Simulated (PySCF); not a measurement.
Gas-phase reaction: SnH₄ + 2 N = SnH₂ + N₂H₂

Computed with PySCF (xtb for GFN2) and rigid-rotor harmonic-oscillator thermochemistry at 1 bar. † marks an energy on the PBE0/def2-TZVP geometry and frequencies; other levels use their own. MP2 and CCSD(T) freeze the core. Open shells (unrestricted): N (multiplicity 4); the rest are closed-shell singlets. GFN2 has no spin-polarisation term. B3LYP is the form with VWN-RPA correlation. Sn: scalar-relativistic def2 core potential, no spin-orbit coupling. SnH₂: computed as isolated molecules; such fragments, hydroxides, amides, oligomers or adducts are transient or little studied in the gas. MP2 isn't extrapolated to the basis-set limit. CCSD(T) isn't extrapolated to the basis-set limit.

| level | ΔH°(298 K), kJ |
|---|---|
| B3LYP/def2-TZVP† | … |
| CCSD(T)/def2-SVP† | … |
| CCSD(T)/def2-TZVPP† | -597 |
| GFN2-xTB | -1443 |
| MP2/def2-SVP† | … |
| MP2/def2-TZVPP† | -635 |
| r2SCAN/def2-TZVP† | -630 |
| LDA/def2-TZVP† | -856 |
| ωB97M-V/def2-TZVP† | … |

Question: Complete the blanks.

Answer: 
- B3LYP/def2-TZVP†, ΔH°(298 K), kJ: -687
- CCSD(T)/def2-SVP†, ΔH°(298 K), kJ: -559
- MP2/def2-SVP†, ΔH°(298 K), kJ: -575
- ωB97M-V/def2-TZVP†, ΔH°(298 K), kJ: -668
